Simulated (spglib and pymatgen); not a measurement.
## EuGaGe: one structure

Space group P6₃/mmc (No. 194); a = 4.227 Å, b = 4.227 Å, c = 17.982 Å, α = 90.00°, β = 90.00°, γ = 120.00°

```csv
atom,site,symmetry,x,y,z
Eu,2a,-3m.,0.0000,0.0000,0.0000
Eu,2b,-6m2,0.0000,0.0000,0.2500
Ga,4f,3m.,0.6667,0.3333,0.1452
Ge,4f,3m.,0.3333,0.6667,0.1123
```

List the strongest reflections for Cu Kα radiation (λ = 1.54184 Å).

Simulated powder pattern, Cu Kα, λ = 1.54184 Å (kinematic, ideal powder, no thermal factors, no anomalous dispersion; the 30 strongest lines at most, above 1 %, up to 2θ = 90°):

```tsv
2θ (°)	d (Å)	I/Imax (%)	hkl
24.32	3.660	12	(1 0 -1 0)
28.57	3.124	2.5	(1 0 -1 3)
31.52	2.838	100	(1 0 -1 4)
34.98	2.565	2.3	(1 0 -1 5)
40.12	2.248	11	(0008)
42.79	2.113	40	(1 1 -2 0)
43.02	2.103	4.3	(1 0 -1 7)
47.47	1.915	7.1	(1 0 -1 8)
49.82	1.830	1.8	(2 0 -2 0)
52.15	1.754	1.5	(1 0 -1 9)
54.10	1.695	22	(2 0 -2 4)
60.09	1.540	20	(1 1 -2 8)
62.19	1.493	2.9	(1 0 -1 11)
62.29	1.491	1.4	(2 0 -2 7)
65.80	1.419	2.6	(2 0 -2 8)
67.54	1.387	7.0	(1 0 -1 12)
67.73	1.383	1.4	(2 1 -3 0)
71.33	1.322	19	(2 1 -3 4)
78.20	1.222	1.7	(1 1 -2 12)
78.37	1.220	6.6	(3 0 -3 0)
78.44	1.219	1.4	(2 0 -2 11)
78.53	1.218	1.4	(2 1 -3 7)
81.74	1.178	3.0	(2 1 -3 8)
83.35	1.159	4.0	(2 0 -2 12)
85.17	1.139	1.6	(1 0 -1 15)
```

Coordinates from mp-1101845 of the Materials Project (computed, not measured). (spglib and pymatgen; tolerance 0.01 Å.)
